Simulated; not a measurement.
# The perfect armchair BP nanoribbon (N = 6, F edges)

What gap, if any, does the armchair BP nanoribbon (N = 6, F edges) have, and how does it change with the functional and under strain?

Main program and level: unnamed code; DFT PBE, plane waves, PAW; relaxation of a wire's period, in the first sound run; inputs show where later runs differ.

### 1. The structure

The cell holds 16 atoms: 6 B, 6 P and 4 F. Its edges and angles: a = 17.895 Å, b = 7.000 Å, c = 5.580 Å, α = 90.0°, β = 90.0°, γ = 90.0°. Vacuum lies along a and b. The structure's axis is c.

### 2. Relaxing the period

Band widths follow the bond lengths, so the wire is relaxed first. The atoms and the third cell vector are free; the box across stays fixed as vacuum. A Fermi-Dirac smearing is set since the result may be a metal. The pressure printed is a third of the stress's trace over the whole box, vacuum included; only the stress along the axis is relaxed.

Contents of input.yaml:

```yaml
crystal:
  lattice:
    - [17.895, 0.0, 0.0]
    - [0.0, 7.0, 0.0]
    - [0.0, 0.0, 5.58]
  atoms:
    - { symbol: B, position: [0.274952873, 0.5, 0.0] }
    - { symbol: B, position: [0.454981624, 0.5, 0.0] }
    - { symbol: B, position: [0.635010375, 0.5, 0.0] }
    - { symbol: P, position: [0.274952873, 0.5, 0.333333333] }
    - { symbol: P, position: [0.454981624, 0.5, 0.333333333] }
    - { symbol: P, position: [0.635010375, 0.5, 0.333333333] }
    - { symbol: F, position: [0.793261455, 0.5, 0.373655914] }
    - { symbol: F, position: [0.195585359, 0.5, 0.480286738] }
    - { symbol: B, position: [0.364967249, 0.5, 0.5] }
    - { symbol: B, position: [0.544996, 0.5, 0.5] }
    - { symbol: B, position: [0.725024751, 0.5, 0.5] }
    - { symbol: P, position: [0.364967249, 0.5, 0.833333333] }
    - { symbol: P, position: [0.544996, 0.5, 0.833333333] }
    - { symbol: P, position: [0.725024751, 0.5, 0.833333333] }
    - { symbol: F, position: [0.206716169, 0.5, 0.873655914] }
    - { symbol: F, position: [0.804392265, 0.5, 0.980286738] }
kpoints:
  mp_grid: { grid: [1, 1, 15] }
scf:
  occupations: { method: fermi_dirac, width: 0.05 }
hamiltonian:
  xc: pbe
relax:
  cell: { fix: [a, b, alpha, beta, gamma] }
  max_steps: 60
```

Launch:

```console
$ dft run input.yaml --threads 8 --pin off --max-ram 16384MiB --backend cpu --events-out ev --progress --plain --runs-dir out
```

Numbers of over 12 decimals in the logs are rounded to 6 here.

The log of the run:

```text
Engine: dft, x86_64-unknown-linux-gnu
Pseudopotentials: kind: paw
Pseudopotential: B, paw, valence charge 3, recommended cutoff 420 eV (normal), B.paw
Pseudopotential: P, paw, valence charge 5, recommended cutoff 420 eV (normal), P.paw
Pseudopotential: F, paw, valence charge 7, recommended cutoff 420 eV (normal), F.paw
Functional definition: PBE
  parameter kappa = 0.804
  parameter beta = 0.066725
  exchange = pbe_x(kappa = kappa, mu = beta*pi^2/3)
  correlation = pbe_c(beta = beta)
Crystal: 16 atoms, lattice volume = 698.979 Å³
Basis set: ecut = 420 eV, 13647 PW (Γ), exchange–correlation on 240×96×80 points (8 copies of the dense FFT grid, shifted against one another)
Bands: 54, of which v1, the nominal top of the filled ones, is band 38 counted from 1 (37 counted from 0)
Symmetry: 4 space group operations
Space group: Pmc21 (ITA 26), of the structure as read, at distance tolerance 8.9e-5 Å
k-points: 8 of 15 (time reversal used)
Non-local potential: B, projectors of the file, l = 0: 2, l = 1: 2, l = 2: 1
Non-local potential: P, projectors of the file, l = 0: 2, l = 1: 2, l = 2: 2
Non-local potential: F, projectors of the file, l = 0: 2, l = 1: 2, l = 2: 1
PAW form: soft (Blöchl's): semilocal exchange-correlation on the pseudo side does not see the compensation charge
PAW one-centre angular grid: B, 110 points (default); XC on 64 Gauss nodes
PAW one-centre angular grid: P, 110 points (default); XC on 64 Gauss nodes
PAW one-centre angular grid: F, 110 points (default); XC on 64 Gauss nodes
Initial density: superposition of atomic densities (neutral atoms: chi_scale 0, normalization atom), corrected by the library's trained network
Initial wavefunctions: pseudopotential atomic-orbital guess
Functional: x = pbe(κ = 0.804, μ = 0.219515), c = pbe(β = 0.066725)
SCF iter   1: F=—  HF=-8702.237055 eV  |F-HF|=—  |Δ(HF+E_count)|=         —  Δρ=3.43e-3  dr2=1.12e-1  ethr=1.77e-3  ⟨swp⟩=9.0  Hψ=2411  notcnv=0  defer=19
preconditioner: auto → Resta (q_TF=auto, 1.885 Å⁻¹)  ε∞=2.4  [insulator: Δε(μ)=1.224 eV  Ē_g=9.844 eV  σ=0.050 eV  W_gap=1.00  n_scr=80 (ndim 8)  ℏωp=11.6 eV  f_vac=0.586  D(μ)=0.00/eV (n_scr^D=0)  ε∞_Penn≈2.4  vacuum switching on, ρ_ref=7.0e-3 e/Å³]
SCF iter   2: F=—  HF=-8702.232791 eV  |F-HF|=—  |Δ(HF+E_count)|=   4.26e-3  Δρ=2.09e-3  dr2=3.53e-2  ethr=1.47e-4  ⟨swp⟩=3.8  Hψ=814  notcnv=0  defer=68
SCF iter   3: F=—  HF=-8702.229262 eV  |F-HF|=—  |Δ(HF+E_count)|=   3.53e-3  Δρ=8.95e-4  dr2=5.03e-3  ethr=4.65e-5  ⟨swp⟩=2.8  Hψ=606  notcnv=0  defer=68
SCF iter   4: F=—  HF=-8702.230813 eV  |F-HF|=—  |Δ(HF+E_count)|=   1.55e-3  Δρ=3.53e-4  dr2=7.19e-4  ethr=6.61e-6  ⟨swp⟩=3.0  Hψ=778  notcnv=0  defer=68
SCF iter   5: F=—  HF=-8702.231175 eV  |F-HF|=—  |Δ(HF+E_count)|=   3.62e-4  Δρ=7.27e-5  dr2=3.49e-5  ethr=9.47e-7  ⟨swp⟩=2.0  Hψ=616  notcnv=0  defer=68
SCF iter   6: F=—  HF=-8702.230725 eV  |F-HF|=—  |Δ(HF+E_count)|=   4.50e-4  Δρ=3.24e-5  dr2=5.91e-6  ethr=4.59e-8  ⟨swp⟩=2.0  Hψ=730  notcnv=0  defer=68
SCF iter   7: F=—  HF=-8702.230728 eV  |F-HF|=—  |Δ(HF+E_count)|=   2.87e-6  Δρ=9.18e-6  dr2=5.05e-7  ethr=7.78e-9  ⟨swp⟩=2.2  Hψ=642  notcnv=0  defer=68
SCF iter   8: F=-8702.230729 eV  HF=-8702.230729 eV  |F-HF|=1.39e-8  |Δ(HF+E_count)|=   7.17e-7  Δρ=2.78e-6  dr2=7.93e-8  ethr=1.32e-10  ⟨swp⟩=6.0  Hψ=1738  notcnv=0
SCF 1 converged in 8 iterations: F = -8702.230729 eV  dr2 = 7.93e-8
  greatest PAW one-centre occupation: 0.935 electrons in one spin orbital (limit 2), on the F atom at site 15 (counted from 0), in its partial waves of l = 0
relax step   1: F+E_penalty+E_count = -8702.23072865 eV  Δ(F+E_penalty+E_count) = +0.000e0 eV  max|allowed force component| = 2.606e0 eV/Å  Δτ_max = 0.0000 Å  P = -0.683 GPa  Ω = 698.979 Å³  fix = [a, b, alpha, beta, gamma]  reactions: a -2.798, b +0.268 GPa  (8 SCF iters, dr2 threshold 1.00e-7 eV, accepted)
Crystal: 16 atoms, lattice volume = 710.185 Å³
Basis set: ecut = 420 eV, 13887 PW (Γ), exchange–correlation on 240×96×80 points (8 copies of the dense FFT grid, shifted against one another)
Initial density: handed on by an earlier stage of this run
Initial wavefunctions: those handed on with the density
iter 1 solved again at ethr=5.62e-4 eV; its pass at ethr=3.10e-3 eV (dr2=4.27e-1 eV) is discarded
SCF iter   1: F=—  HF=-8702.958428 eV  |F-HF|=—  |Δ(HF+E_count)|=         —  Δρ=1.57e-2  dr2=4.33e-1  ethr=5.62e-4  ⟨swp⟩=3.9  Hψ=2424  notcnv=0
preconditioner: auto → Resta (q_TF=auto, 1.880 Å⁻¹)  ε∞=2.3  [insulator: Δε(μ)=1.213 eV  Ē_g=10.040 eV  σ=0.050 eV  W_gap=1.00  n_scr=80 (ndim 8)  ℏωp=11.5 eV  f_vac=0.591  D(μ)=0.00/eV (n_scr^D=0)  ε∞_Penn≈2.3  vacuum switching on, ρ_ref=7.3e-3 e/Å³]
SCF iter   2: F=—  HF=-8702.904565 eV  |F-HF|=—  |Δ(HF+E_count)|=   5.39e-2  Δρ=7.39e-3  dr2=9.84e-2  ethr=5.62e-4  ⟨swp⟩=3.0  Hψ=951  notcnv=0
SCF iter   3: F=—  HF=-8702.909506 eV  |F-HF|=—  |Δ(HF+E_count)|=   4.94e-3  Δρ=2.98e-3  dr2=3.46e-2  ethr=1.30e-4  ⟨swp⟩=3.0  Hψ=897  notcnv=0  defer=64
SCF iter   4: F=—  HF=-8702.905230 eV  |F-HF|=—  |Δ(HF+E_count)|=   4.28e-3  Δρ=5.94e-4  dr2=2.65e-3  ethr=4.55e-5  ⟨swp⟩=3.0  Hψ=743  notcnv=0  defer=64
SCF iter   5: F=—  HF=-8702.905054 eV  |F-HF|=—  |Δ(HF+E_count)|=   1.76e-4  Δρ=2.15e-4  dr2=3.21e-4  ethr=3.49e-6  ⟨swp⟩=2.0  Hψ=583  notcnv=0  defer=43
SCF iter   6: F=—  HF=-8702.905306 eV  |F-HF|=—  |Δ(HF+E_count)|=   2.52e-4  Δρ=5.85e-5  dr2=1.67e-5  ethr=4.22e-7  ⟨swp⟩=2.0  Hψ=618  notcnv=0  defer=43
SCF iter   7: F=-8702.905312 eV  HF=-8702.905310 eV  |F-HF|=1.33e-6  |Δ(HF+E_count)|=   4.24e-6  Δρ=2.17e-5  dr2=1.54e-6  ethr=2.11e-9  ⟨swp⟩=3.5  Hψ=1878  notcnv=0
SCF 2 converged in 7 iterations: F = -8702.905312 eV  dr2 = 1.54e-6
  greatest PAW one-centre occupation: 0.934 electrons in one spin orbital (limit 2), on the F atom at site 7 (counted from 0), in its partial waves of l = 0
relax step   2: F+E_penalty+E_count = -8702.90531181 eV  Δ(F+E_penalty+E_count) = -6.746e-1 eV  max|allowed force component| = 1.374e0 eV/Å  Δτ_max = 0.1698 Å  P = -0.446 GPa  Ω = 710.185 Å³  energy of the carried Pulay correction = -6.483e-3 eV  fix = [a, b, alpha, beta, gamma]  reactions: a -1.157, b +0.251 GPa  (7 SCF iters, dr2 threshold 1.60e-6 eV, accepted)
Crystal: 16 atoms, lattice volume = 707.430 Å³
Basis set: ecut = 420 eV, 13815 PW (Γ), exchange–correlation on 240×96×80 points (8 copies of the dense FFT grid, shifted against one another)
iter 1 solved again at ethr=2.66e-4 eV; its pass at ethr=3.10e-3 eV (dr2=2.03e-1 eV) is discarded
[...]
relax step   4: F+E_penalty+E_count = -8703.04545957 eV  Δ(F+E_penalty+E_count) = -6.309e-2 eV  max|allowed force component| = 8.977e-2 eV/Å  Δτ_max = 0.0838 Å  P = +0.122 GPa  Ω = 710.346 Å³  energy of the carried Pulay correction = -6.576e-3 eV  fix = [a, b, alpha, beta, gamma]  reactions: a +0.049, b +0.252 GPa  (6 SCF iters, dr2 threshold 1.60e-6 eV, accepted)
[...]
relax step   5: F+E_penalty+E_count = -8703.04607554 eV  Δ(F+E_penalty+E_count) = -6.160e-4 eV  max|allowed force component| = 1.697e-2 eV/Å  Δτ_max = 0.0044 Å  P = +0.078 GPa  Ω = 710.698 Å³  energy of the carried Pulay correction = -6.778e-3 eV  fix = [a, b, alpha, beta, gamma]  reactions: a -0.014, b +0.251 GPa  (5 SCF iters, dr2 threshold 5.04e-7 eV, accepted)
[...]
relax step   6: F+E_penalty+E_count = -8703.04641107 eV  Δ(F+E_penalty+E_count) = -3.355e-4 eV  max|allowed force component| = 8.398e-3 eV/Å  Δτ_max = 0.0088 Å  P = +0.086 GPa  Ω = 710.692 Å³  energy of the carried Pulay correction = -6.775e-3 eV  fix = [a, b, alpha, beta, gamma]  reactions: a +0.005, b +0.251 GPa  (7 SCF iters, dr2 threshold 1.80e-8 eV, accepted)
[...]
relax step   7: F+E_penalty+E_count = -8703.05528999 eV  Δ(F+E_penalty+E_count) = -8.879e-3 eV  max|allowed force component| = 8.487e-3 eV/Å  Δτ_max = 0.0000 Å  P = +0.108 GPa  Ω = 710.692 Å³  fix = [a, b, alpha, beta, gamma]  reactions: a +0.006, b +0.267 GPa  stress off target by 5.22e-2 GPa on what of the cell is left free  SCF on the basis re-selected at this cell (its energy is not comparable with the rows above)  (7 SCF iters)
[...]
relax step   8: F+E_penalty+E_count = -8703.05513526 eV  Δ(F+E_penalty+E_count) = +1.547e-4 eV  max|allowed force component| = 2.375e-3 eV/Å  Δτ_max = 0.0011 Å  P = +0.088 GPa  Ω = 711.067 Å³  energy of the carried Pulay correction = -2.288e-4 eV  fix = [a, b, alpha, beta, gamma]  reactions: a -0.002, b +0.267 GPa  (6 SCF iters, dr2 threshold 6.82e-9 eV, accepted)
iter 1 solved again at ethr=5.41e-7 eV; its pass at ethr=3.10e-3 eV (dr2=4.11e-4 eV) is discarded
SCF iter   1: F=—  HF=-8703.055584 eV  |F-HF|=—  |Δ(HF+E_count)|=         —  Δρ=5.45e-6  dr2=4.78e-8  ethr=5.41e-7  ⟨swp⟩=4.6  Hψ=3895  notcnv=0
eigensolver tolerance schedule: the retry pair's looser diagonalisation over-reported the residual by 8590.18 of it (diagonalisation noise at an unbounded share of the residual, at the tolerance the schedule requests for it); recorded, not acted on — ethr = c·dr2/N_el stays at c = 1.0e-1
preconditioner: auto → Resta (q_TF=auto, 1.879 Å⁻¹)  ε∞=2.3  [insulator: Δε(μ)=1.272 eV  Ē_g=10.139 eV  σ=0.050 eV  W_gap=1.00  n_scr=80 (ndim 8)  ℏωp=11.5 eV  f_vac=0.591  D(μ)=0.00/eV (n_scr^D=0)  ε∞_Penn≈2.3  vacuum switching on, ρ_ref=7.5e-3 e/Å³]
SCF iter   2: F=—  HF=-8703.055420 eV  |F-HF|=—  |Δ(HF+E_count)|=   1.64e-4  Δρ=3.25e-6  dr2=3.29e-8  ethr=6.29e-11  ⟨swp⟩=4.8  Hψ=1213  notcnv=0
SCF iter   3: F=—  HF=-8703.055423 eV  |F-HF|=—  |Δ(HF+E_count)|=   2.63e-6  Δρ=1.80e-6  dr2=4.59e-9  ethr=4.33e-11  ⟨swp⟩=2.0  Hψ=599  notcnv=0
SCF iter   4: F=—  HF=-8703.055426 eV  |F-HF|=—  |Δ(HF+E_count)|=   3.44e-6  Δρ=5.64e-7  dr2=4.87e-10  ethr=6.04e-12  ⟨swp⟩=2.0  Hψ=734  notcnv=0
SCF iter   5: F=-8703.055427 eV  HF=-8703.055427 eV  |F-HF|=1.02e-8  |Δ(HF+E_count)|=   5.90e-7  Δρ=1.38e-7  dr2=1.38e-10  ethr=1.00e-12  ⟨swp⟩=6.0  Hψ=1713  notcnv=0
SCF 9 converged in 5 iterations: F = -8703.055427 eV  dr2 = 1.38e-10
relax step   9: F+E_penalty+E_count = -8703.05542686 eV  Δ(F+E_penalty+E_count) = -2.916e-4 eV  max|allowed force component| = 2.346e-3 eV/Å  Δτ_max = 0.0000 Å  P = +0.088 GPa  Ω = 711.067 Å³  fix = [a, b, alpha, beta, gamma]  reactions: a -0.002, b +0.267 GPa  stress off target by 6.33e-4 GPa on what of the cell is left free  SCF on the basis re-selected at this cell (its energy is not comparable with the rows above)  (5 SCF iters)
basis re-selected at this cell: Δ(F+E_penalty+E_count) = -2.916e-4 eV, ΔP = +0.000 GPa vs the last step (what re-selecting the basis moved, of the pressure what is left beyond the Pulay correction that the steps carried, after the strain that the cell walked since its last selection, with what the two solves' SCF thresholds leave and, on support functions, any second-order correction that the steps lacked; it is no m [...]
SCF converged after 5 iterations
Free energy (F): -8703.055427 eV
Harris-Foulkes:  -8703.055427 eV  (|F-HF|=1.02e-8)
Internal energy: -8703.055426 eV  (E = F + TS)
E sigma→0 (E₀):  -8703.055426 eV
Entropy (-TS):   -0.000001 eV (-0.000 meV/atom)
Fermi energy:    -1.426443 eV
--- Per-component energies (eV) ---
  E_band       = -782.797077
  E_kinetic    = 1535.858888
  E_local      = -10081.951975  (includes V_loc(G=0)·N_el)
  E_nonlocal   = 566.826192
  E_hartree    = 4257.152875
  E_xc         = -873.797581
  E_vxc        = -992.076411  (∫ρ·V_xc dr)
  E_paw        = -4690.126566  (= ΣΔE_a)
  E_vpaw       = -325.767595  (= ΣTr[D̂ρ^β])
  E_aug_tail   = 0.008250  (compensation charges beyond the density's cutoff)
  E_ewald      = 582.974492
  E_smearing   = -0.000001  (= −TS)
  E_closure    = 0.000000  (closes the sum)
  Σ components = -8703.055427   (vs F -8703.055427, Δ=0.00e0)
--- Forces (eV/Å), atoms counted from 1 ---
  atom   1  B      0.00012732    -0.00000000     0.00234904
  atom   2  B      0.00014188    -0.00000000    -0.00051131
  atom   3  B      0.00095657    -0.00000000     0.00099739
  atom   4  P      0.00082335    -0.00000000    -0.00071248
  atom   5  P      0.00131490    -0.00000000    -0.00076343
  atom   6  P     -0.00200224     0.00000000    -0.00125053
  atom   7  F      0.00068417    -0.00000000    -0.00007833
  atom   8  F      0.00026778    -0.00000000    -0.00000466
  atom   9  B     -0.00095657     0.00000000     0.00099739
  atom  10  B     -0.00014188     0.00000000    -0.00051131
  atom  11  B     -0.00012732     0.00000000     0.00234904
  atom  12  P      0.00200224    -0.00000000    -0.00125053
  atom  13  P     -0.00131490     0.00000000    -0.00076343
  atom  14  P     -0.00082335     0.00000000    -0.00071248
  atom  15  F     -0.00068417     0.00000000    -0.00007833
  atom  16  F     -0.00026778     0.00000000    -0.00000466
  max |Σ_I F_I| component: 5.14e-5 eV/Å
--- Stress (GPa, compression-positive) ---
       -0.002313      -0.000000      -0.000000
       -0.000000       0.267358       0.000000
       -0.000000       0.000000      -0.000633
  P = ⅓ Tr σ = 0.0881 GPa (0.881 kbar)
--- Relaxed structure (7 steps of the walk, 7 accepted, 2 SCFs on fresh bases) ---
  F+E_penalty+E_count = -8703.05542686 eV   max|allowed force component| = 2.346e-3 eV/Å   (the final SCF, on the basis selected at the relaxed cell)
  cell:  # Å, volume = 711.0670 Å³
    - [17.895, 0.0, 0.0]
    - [0.0, 7.0, 0.0]
    - [0.0, 0.0, 5.676502]
  atoms:
    - { symbol: B, position: [0.275799, 0.500000, 0.00100643] }
    - { symbol: B, position: [0.455392, 0.500000, 0.00510598] }
    - { symbol: B, position: [0.633298, 0.500000, 0.00678026] }
    - { symbol: P, position: [0.283321, 0.500000, 0.324172] }
    - { symbol: P, position: [0.455456, 0.500000, 0.334465] }
    - { symbol: P, position: [0.633358, 0.500000, 0.336413] }
    - { symbol: F, position: [0.791855, 0.500000, 0.401350] }
    - { symbol: F, position: [0.202980, 0.500000, 0.444649] }
    - { symbol: B, position: [0.366680, 0.500000, 0.506780] }
    - { symbol: B, position: [0.544586, 0.500000, 0.505106] }
    - { symbol: B, position: [0.724178, 0.500000, 0.501006] }
    - { symbol: P, position: [0.366619, 0.500000, 0.836413] }
    - { symbol: P, position: [0.544522, 0.500000, 0.834465] }
    - { symbol: P, position: [0.716656, 0.500000, 0.824172] }
    - { symbol: F, position: [0.208123, 0.500000, 0.901350] }
    - { symbol: F, position: [0.796998, 0.500000, 0.944649] }
```

It took 26 s on 8 threads of AMD EPYC 7R43, shared host; peak memory 1.7 GiB.

The steps of the relaxation:

| step | energy less that of the first step (eV) | largest force component (eV/Å) | pressure (GPa) | volume (Å³) |
| --- | --- | --- | --- | --- |
| 1 | 0.0000 | 2.6061 | -0.68 | 698.98 |
| 2 | -0.6746 | 1.3741 | -0.45 | 710.19 |
| 3 | -0.7516 | 0.3938 | 0.17 | 707.43 |
| 4 | -0.8147 | 0.0898 | 0.12 | 710.35 |
| 5 | -0.8153 | 0.0170 | 0.08 | 710.70 |
| 6 | -0.8157 | 0.0084 | 0.09 | 710.69 |
| 7* | -0.8246 | 0.0085 | 0.11 | 710.69 |
| 8 | -0.8244 | 0.0024 | 0.09 | 711.07 |
| 9* | -0.8247 | 0.0023 | 0.09 | 711.07 |

Relaxation steps marked * repeat the geometry before them on a plane-wave basis chosen anew for their cell, so energy and pressure can jump there.

The run keeps the 4 symmetry operations that it works with, so distortions that break them were not tested.

| cell as run | before | after | change |
| --- | --- | --- | --- |
| c (Å) | 5.580 | 5.677 | +1.7 % |

The atoms that moved most (Å, along periodic axes as changes of fractional coordinates times the final cell, across vacuum about the mean position):

| atom | dx | dy | dz | length |
| --- | --- | --- | --- | --- |
| F8 | 0.132 | 0.000 | -0.202 | 0.242 |
| F16 | -0.132 | 0.000 | -0.202 | 0.242 |
| F15 | 0.025 | 0.000 | 0.157 | 0.159 |
| F7 | -0.025 | 0.000 | 0.157 | 0.159 |
| P14 | -0.150 | 0.000 | -0.052 | 0.159 |
| P4 | 0.150 | 0.000 | -0.052 | 0.159 |
| B3 | -0.031 | 0.000 | 0.038 | 0.049 |
| B9 | 0.031 | 0.000 | 0.038 | 0.049 |

Final coordinates:

```cif
data_structure
_symmetry_space_group_name_H-M 'P 1'
_symmetry_Int_Tables_number 1
_cell_length_a 17.8950
_cell_length_b 7.0000
_cell_length_c 5.6765
_cell_angle_alpha 90.000
_cell_angle_beta 90.000
_cell_angle_gamma 90.000
_cell_volume 711.07
loop_
_atom_site_label
_atom_site_type_symbol
_atom_site_fract_x
_atom_site_fract_y
_atom_site_fract_z
_atom_site_occupancy
B1 B 0.27580 0.50000 0.00101 1
B2 B 0.45539 0.50000 0.00511 1
B3 B 0.63330 0.50000 0.00678 1
P4 P 0.28332 0.50000 0.32417 1
P5 P 0.45546 0.50000 0.33446 1
P6 P 0.63336 0.50000 0.33641 1
F7 F 0.79185 0.50000 0.40135 1
F8 F 0.20298 0.50000 0.44465 1
B9 B 0.36668 0.50000 0.50678 1
B10 B 0.54459 0.50000 0.50511 1
B11 B 0.72418 0.50000 0.50101 1
P12 P 0.36662 0.50000 0.83641 1
P13 P 0.54452 0.50000 0.83446 1
P14 P 0.71666 0.50000 0.82417 1
F15 F 0.20812 0.50000 0.90135 1
F16 F 0.79700 0.50000 0.94465 1
```

This step gave:

| Property | Result |
| --- | --- |
| cell length along the wire | 5.677 Å |

The cell's length comes to 5.677 Å with spin left out.

[end of part 1 of 4]

[Logs are printed without paths, hosts, clocks, repeated set-up lines and the standing remarks that a program may print on its own settings, such as how far it seeks lower states.]

[Hosts, paths, dates, database ids (printed as entryN), source tags and the programs' standing remarks are cut or masked in the printed files.]
